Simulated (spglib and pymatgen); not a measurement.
Simulated powder pattern, Cu Kα1, λ = 1.54056 Å (kinematic, ideal powder, no thermal factors, no anomalous dispersion; the 14 strongest lines at most, above 1 %, up to 2θ = 90°):

```json
[
 {"2θ (°)": "19.07", "I/Imax (%)": "63"},
 {"2θ (°)": "21.25", "I/Imax (%)": "48"},
 {"2θ (°)": "21.31", "I/Imax (%)": "39"},
 {"2θ (°)": "21.34", "I/Imax (%)": "45"},
 {"2θ (°)": "23.90", "I/Imax (%)": "100"},
 {"2θ (°)": "24.00", "I/Imax (%)": "93"},
 {"2θ (°)": "24.16", "I/Imax (%)": "89"},
 {"2θ (°)": "32.66", "I/Imax (%)": "25"},
 {"2θ (°)": "32.99", "I/Imax (%)": "23"},
 {"2θ (°)": "40.56", "I/Imax (%)": "65"},
 {"2θ (°)": "40.89", "I/Imax (%)": "37"},
 {"2θ (°)": "53.37", "I/Imax (%)": "27"},
 {"2θ (°)": "53.41", "I/Imax (%)": "23"},
 {"2θ (°)": "53.92", "I/Imax (%)": "23"}
]
```

Task: Which structure gives this pattern?
A. KCrF3, P4/mmm (No. 123), a = b = 4.0936 Å, c = 4.6006 Å, α = β = γ = 90.00°
B. CaCr2F12, P-1 (No. 2), a = 5.0432 Å, b = 5.4640 Å, c = 8.7366 Å, α = 74.41°, β = 89.90°, γ = 63.15°
C. MgCrF6, R-3, hexagonal axes (No. 148), a = b = 4.9860 Å, c = 13.2040 Å, α = β = 90.00°, γ = 120.00°
D. CaClF, P4/nmm, origin choice 1 (No. 129), a = b = 3.8765 Å, c = 6.8426 Å, α = β = γ = 90.00°

Result: B, CaCr2F12, P-1 (No. 2), a = 5.0432 Å, b = 5.4640 Å, c = 8.7366 Å, α = 74.41°, β = 89.90°, γ = 63.15°

Other candidates: MgCrF6, DFT-relaxed, Materials Project mp-554955; CaClF, DFT-relaxed, Materials Project mp-27546; KCrF3, DFT-relaxed, Materials Project mp-566131.

The structure is the DFT-relaxed one (GGA, GGA+U or r2SCAN) of Materials Project entry mp-1932798. (spglib and pymatgen; tolerance 0.01 Å.)
